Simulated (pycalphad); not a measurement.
CALPHAD calculation (pycalphad, COST 507 light-alloy database (1999)), 1 atm. No gas phase is included, though pure Mg would boil below 1600 K. The database dates from 1999; later assessments differ in places, in temperatures and in the compounds included. Diffusion is slow at the low end, where real alloys seldom reach equilibrium.

Molar enthalpy of Mg-71.62Cu (at.%) in equilibrium (SER reference):

| T (K) | H (kJ/mol) | phases |
|---|---|---|
| 1600 | 41.73 | liquid |
| 1520 | 39.15 | liquid |
| 1440 | 36.57 | liquid |
| 1360 | 34.00 | liquid |
| 1280 | 31.44 | liquid |
| 1200 | 28.92 | liquid |
| 1120 | 26.44 | liquid |
| 1080 | 25.21 | liquid |
| 1040 | 18.07 | liquid + LAVES_C15 |
| 960 | 9.53 | LAVES_C15 + fcc |
| 920 | 8.18 | LAVES_C15 + fcc |
| 880 | 6.87 | LAVES_C15 + fcc |
| 800 | 4.33 | LAVES_C15 + fcc |
| 720 | 1.89 | LAVES_C15 + fcc |
| 640 | -0.43 | LAVES_C15 + fcc |
| 560 | -2.66 | LAVES_C15 + fcc |
| 480 | -4.79 | LAVES_C15 + fcc |
| 400 | -6.82 | LAVES_C15 + fcc |

Cooling from 1080 K to 960 K, across the freezing range, releases 15.7 kJ/mol, or 299 J/g. The slope is 31 J/(mol K) in the liquid and 34 J/(mol K) just below the solidus, where it includes any heat of precipitation. Liquidus 1062 K, solidus 999 K. Changes were sought between steps of 40 K, so a narrower field can be missed.

Database names, with the compositions (at.%) that they take in these runs: LAVES_C15: Cu 67-69 Mg 31-33.
